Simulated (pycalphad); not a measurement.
Source of the numbers: pycalphad with the COST 507 light-alloy database (1999); pressure 1 atm. These are 1990s assessments: newer ones move some temperatures and phases. Diffusion is slow at the low end, where real alloys seldom reach equilibrium.

Mg-0.08Zn (at.%): equilibrium cooling sequence

```
T (°C)  phases above  phases below
------  ------------  ------------
649.3         liquid  hcp + liquid
641.7   hcp + liquid           hcp
```

Changes were sought between steps of 25 K, so a narrower field can be missed.
